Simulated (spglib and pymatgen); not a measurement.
Film: La2(MgAg3)3, C222 (No. 21), a = 5.5698 Å, b = 10.1570 Å, c = 10.1795 Å, α = β = γ = 90.00°.

Substrate: TiO2, P4₂/mnm (No. 136), a = b = 4.5998 Å, c = 2.9592 Å, α = β = γ = 90.00°; face (100).

### Question
Find a small coincidence cell for low-index faces of La2(MgAg3)3 on TiO2 (100), and its misfit.

### Answer
One answer among several that fit: lattice matching after Zur and McGill, cells up to 250 Å², about 3 % in length and 1 % in angle, strain as put on the film; geometry alone, chemistry at the interface ignored.

```tsv
film face	film meshes	substrate meshes	area (Å²)	side 1 (Å)	side 2 (Å)	angle (°)	strain 1 (%)	strain 2 (%)
(100)	none	–	–	–	–	–	–	–
(010)	4	17	231.4	15.02	15.49	84.1	-0.5	+2.7
(001)	8	17	231.4	15.02	15.49	84.1	-0.4	+2.8
(110)	4	18	245.0	5.92	41.40	90.0	+2.2	+1.7
```

TiO2: The structure is the DFT-relaxed one (GGA, GGA+U or r2SCAN) of Materials Project entry mp-2657.

The structure is the DFT-relaxed one (GGA, GGA+U or r2SCAN) of Materials Project entry mp-1223267. (spglib and pymatgen; tolerance 0.01 Å.)
